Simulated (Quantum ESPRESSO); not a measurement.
Field gradients of K₂LiBiCl₆ from PBE PAW (JTH datasets; density from pw.x of a modified build of Quantum ESPRESSO, gradients reconstructed from it by a script). The input of pw.x:

```
&CONTROL
  calculation = 'scf'
  prefix = 'x'
  pseudo_dir = './pseudo'
  outdir = './out'
  tprnfor = .true.
/
&SYSTEM
  ibrav = 0
  nat = 10
  ntyp = 4
  ecutwfc = 50
  ecutrho = 200
  occupations = 'fixed'
  nbnd = 43
/
&ELECTRONS
  conv_thr = 1e-11
/
ATOMIC_SPECIES
K 39.098 K.GGA_PBE-JTH.UPF
Li 6.940 Li.GGA_PBE-JTH.UPF
Bi 208.980 Bi.GGA_PBE-JTH.UPF
Cl 35.450 Cl.GGA_PBE-JTH.UPF
CELL_PARAMETERS angstrom
   -0.000000000000     5.222151000000     5.380398000000
    5.222151000000    -0.000000000000     5.380398000000
    5.222151000000     5.222151000000     0.000000000000
ATOMIC_POSITIONS crystal
K      0.750000000000     0.750000000000     0.750000000000
K      0.250000000000     0.250000000000     0.250000000000
Li     0.500000000000     0.500000000000     0.500000000000
Bi    -0.000000000000     0.000000000000    -0.000000000000
Cl     0.741320094500     0.258679905500     0.258679905500
Cl     0.258679905500     0.741320094500     0.741320094500
Cl     0.258679905500     0.741320094500     0.258679905500
Cl     0.741320094500     0.258679905500     0.741320094500
Cl     0.252785092300     0.252785092300     0.747214907700
Cl     0.747214907700     0.747214907700     0.252785092300
K_POINTS automatic
4 4 4 0 0 0
```
The cell was made here from a computed Materials Project entry: strained by +2 % along the cube axis and by -1 % across it, atoms relaxed (PBE without dispersion, pw.x of Quantum ESPRESSO, symmetry kept). The parent is K2LiBiCl6 in Fm-3m; whether this form has been observed was not checked. Stability against distortions was not tested.

Vzz is the sum of three terms, each taken along its main axis: the smooth valence density, the ions (nucleus and frozen core) with the augmentation charges of all other spheres, and the all-electron minus smooth density in the atom's own sphere. The split hangs on the datasets.  Cores are frozen. Against all-electron runs on small test molecules, this scheme's |Vzz| missed by −3 to −9 % on Cl.

| site | smooth valence density | ions and other spheres | own sphere | Vzz (a.u.) |
|---|---|---|---|---|
| Cl1 (atoms 5, 6, 7, 8) | -0.049 | 0.124 | [?] | [?] |
| Cl2 (atoms 9, 10) | -0.041 | 0.115 | [?] | [?] |

Task: What belongs in the gaps?

Result: 
- Cl1 (atoms 5, 6, 7, 8), own sphere: 0.944
- Cl1 (atoms 5, 6, 7, 8), Vzz (a.u.): 1.018
- Cl2 (atoms 9, 10), own sphere: 0.916
- Cl2 (atoms 9, 10), Vzz (a.u.): 0.990
